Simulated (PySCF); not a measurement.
Gas-phase reaction: 3 AlH(CH₃)₂ = 3 AlH₃ + 2 H₂ + 2 C₃H₄ (allene)

Computed with PySCF and rigid-rotor harmonic-oscillator thermochemistry at 1 bar. † marks an energy on the PBE0/def2-TZVP geometry and frequencies; other levels use their own. CCSD(T) freezes the core. 6-31G* has spherical d functions here. All species are closed-shell singlets. AlH(CH₃)₂, AlH₃: computed as isolated molecules; such fragments, hydroxides, amides, oligomers or adducts are transient or little studied in the gas. CCSD(T) isn't extrapolated to the basis-set limit.

CCSD(T)/def2-TZVPP† gives ΔH°(298 K) = 750 kJ.

### Question
What do M06-2X/def2-TZVP†, ωB97X-V/def2-TZVP†, HF/6-31G* give?

### Answer
M06-2X/def2-TZVP†: 788 kJ; ωB97X-V/def2-TZVP†: 777 kJ; HF/6-31G*: 693 kJ. For scale, ΔH°(298 K) is 750 kJ at this level, 765 kJ at ωB97M-V/def2-TZVP†, and runs from 630 to 862 kJ over the 19 levels computed.
